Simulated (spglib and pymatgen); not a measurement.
Space group R3m, hexagonal axes (No. 160); a = b = 5.3774 Å, c = 26.0748 Å, α = β = 90.00°, γ = 120.00°

| atom | site | symmetry | x | y | z |
|---|---|---|---|---|---|
| Na | 3a | 3m | 0.0000 | 0.0000 | 0.6250 |
| Na | 3a | 3m | 0.0000 | 0.0000 | 0.0053 |
| Na | 3a | 3m | 0.0000 | 0.0000 | 0.4945 |
| Tl | 3a | 3m | 0.0000 | 0.0000 | 0.3715 |
| Tl | 3a | 3m | 0.0000 | 0.0000 | 0.8752 |
| Tl | 3a | 3m | 0.0000 | 0.0000 | 0.7538 |
| Tl | 3a | 3m | 0.0000 | 0.0000 | 0.2496 |

### Question
Expand the sites to the full conventional cell.

### Answer
21 atoms, in fractional coordinates:

```json
[
 {"atom": "Na", "x": "0.0000", "y": "0.0000", "z": "0.6250"},
 {"atom": "Na", "x": "0.3333", "y": "0.6667", "z": "0.2917"},
 {"atom": "Na", "x": "0.6667", "y": "0.3333", "z": "0.9583"},
 {"atom": "Na", "x": "0.0000", "y": "0.0000", "z": "0.0053"},
 {"atom": "Na", "x": "0.3333", "y": "0.6667", "z": "0.6720"},
 {"atom": "Na", "x": "0.6667", "y": "0.3333", "z": "0.3386"},
 {"atom": "Na", "x": "0.0000", "y": "0.0000", "z": "0.4945"},
 {"atom": "Na", "x": "0.3333", "y": "0.6667", "z": "0.1612"},
 {"atom": "Na", "x": "0.6667", "y": "0.3333", "z": "0.8278"},
 {"atom": "Tl", "x": "0.0000", "y": "0.0000", "z": "0.3715"},
 {"atom": "Tl", "x": "0.3333", "y": "0.6667", "z": "0.0382"},
 {"atom": "Tl", "x": "0.6667", "y": "0.3333", "z": "0.7048"},
 {"atom": "Tl", "x": "0.0000", "y": "0.0000", "z": "0.8752"},
 {"atom": "Tl", "x": "0.3333", "y": "0.6667", "z": "0.5419"},
 {"atom": "Tl", "x": "0.6667", "y": "0.3333", "z": "0.2085"},
 {"atom": "Tl", "x": "0.0000", "y": "0.0000", "z": "0.7538"},
 {"atom": "Tl", "x": "0.3333", "y": "0.6667", "z": "0.4205"},
 {"atom": "Tl", "x": "0.6667", "y": "0.3333", "z": "0.0871"},
 {"atom": "Tl", "x": "0.0000", "y": "0.0000", "z": "0.2496"},
 {"atom": "Tl", "x": "0.3333", "y": "0.6667", "z": "0.9163"},
 {"atom": "Tl", "x": "0.6667", "y": "0.3333", "z": "0.5829"}
]
```

The structure is the DFT-relaxed one (GGA, GGA+U or r2SCAN) of Materials Project entry mp-1221203. (spglib and pymatgen; tolerance 0.01 Å.)
